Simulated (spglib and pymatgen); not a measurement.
# NaMgH$_{4}$SO$_{6}$F in P2₁/m

Space group P2₁/m (No. 11); a = 5.7527 Å, b = 7.2647 Å, c = 7.2725 Å, α = 90.00°, β = 112.45°, γ = 90.00°

```tsv
atom	site	symmetry	x	y	z
Na	2e	m	0.3646	0.2500	0.8010
Mg	2a	-1	0.0000	0.0000	0.0000
H	4f	1	0.4288	0.0684	0.3013
H	4f	1	0.2946	0.5954	0.3666
S	2e	m	0.8546	0.2500	0.3090
O	4f	1	0.8030	0.0827	0.1788
O	4f	1	0.3284	0.5454	0.2532
O	2e	m	0.6639	0.2500	0.4081
O	2e	m	0.1106	0.2500	0.4593
F	2e	m	0.1178	0.2500	0.9788
```

Problem. Do the factor-group analysis of the Γ-point phonons.

Solution. Point group 2/m, 28 atoms in the primitive cell, 84 modes. Γ = 22Ag + 17Bg + 20Au + 25Bu. Acoustic: Au + 2Bu. IR active: 19Au + 23Bu. Raman active: 22Ag + 17Bg. Silent: none. (Labels as in phonopy's character tables, standard setting.)

Structure: Materials Project mp-766031, relaxed with DFT. (spglib and pymatgen; tolerance 0.01 Å.)
